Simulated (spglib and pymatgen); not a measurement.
Cs3Fe2Cl9 structure problem

The cell below is in an arbitrary setting: basis, origin, orientation and order of atoms are not standard.

```cif
data_Cl18Cs6Fe4
_chemical_formula_sum 'Cl18 Cs6 Fe4'
_space_group_name_H-M_alt 'P 1'
_space_group_IT_number 1
_cell_length_a 12.96128
_cell_length_b 19.64051
_cell_length_c 22.31023
_cell_angle_alpha 19.225
_cell_angle_beta 54.482
_cell_angle_gamma 70.733
loop_
_space_group_symop_operation_xyz
  'x, y, z'
loop_
_atom_site_label
_atom_site_type_symbol
_atom_site_fract_x
_atom_site_fract_y
_atom_site_fract_z
_atom_site_occupancy
Cl1 Cl 0.43192 0.28479 0.25383 1
Cl2 Cl 0.97055 0.82413 0.05613 1
Cl3 Cl 0.11170 0.82413 0.21449 1
Cl4 Cl 0.97055 0.38626 0.49400 1
Cl5 Cl 0.40842 0.26200 0.61827 1
Cl6 Cl 0.97126 0.36347 0.17515 1
Cl7 Cl 0.99126 0.38626 0.99400 1
Cl8 Cl 0.42913 0.82413 0.55613 1
Cl9 Cl 0.74864 0.28479 0.93711 1
Cl10 Cl 0.65104 0.36347 0.67515 1
Cl11 Cl 0.42842 0.28479 0.43711 1
Cl12 Cl 0.42842 0.82413 0.89777 1
Cl13 Cl 0.28798 0.82413 0.39777 1
Cl14 Cl 0.97126 0.82413 0.71449 1
Cl15 Cl 0.96776 0.36347 0.35843 1
Cl16 Cl 0.42913 0.26200 0.11827 1
Cl17 Cl 0.28798 0.36347 0.85843 1
Cl18 Cl 0.11170 0.28479 0.75383 1
Cs1 Cs 0.78321 0.82413 0.38942 1
Cs2 Cs 0.94988 0.82413 0.88942 1
Cs3 Cs 0.94984 0.82413 0.55613 1
Cs4 Cs 0.44979 0.82413 0.72284 1
Cs5 Cs 0.61646 0.82413 0.22284 1
Cs6 Cs 0.44984 0.82413 0.05613 1
Fe1 Fe 0.18766 0.82413 0.65164 1
Fe2 Fe 0.02099 0.82413 0.15164 1
Fe3 Fe 0.21201 0.82413 0.96062 1
Fe4 Fe 0.37868 0.82413 0.46062 1
```

Question: Determine the space group and list the independent atoms.

Answer: Hexagonal, point group 6/mmm, Pearson symbol hP28; the primitive cell holds 28 atoms. Sites, in one of the equivalent choices of origin:

Space group P6₃/mmc (No. 194); a = b = 7.483 Å, c = 18.159 Å, α = β = 90.00°, γ = 120.00°

| atom | site | symmetry | x | y | z |
|---|---|---|---|---|---|
| Cs | 4f | 3m. | 0.3333 | 0.6667 | 0.0833 |
| Cs | 2b | -6m2 | 0.0000 | 0.0000 | 0.2500 |
| Fe | 4f | 3m. | 0.6667 | 0.3333 | 0.1545 |
| Cl | 12k | .m. | 0.3596 | 0.1798 | 0.0916 |
| Cl | 6h | mm2 | 0.5207 | 0.0414 | 0.2500 |

Structure: Materials Project mp-29575, relaxed with DFT. (spglib and pymatgen; tolerance 0.01 Å.)
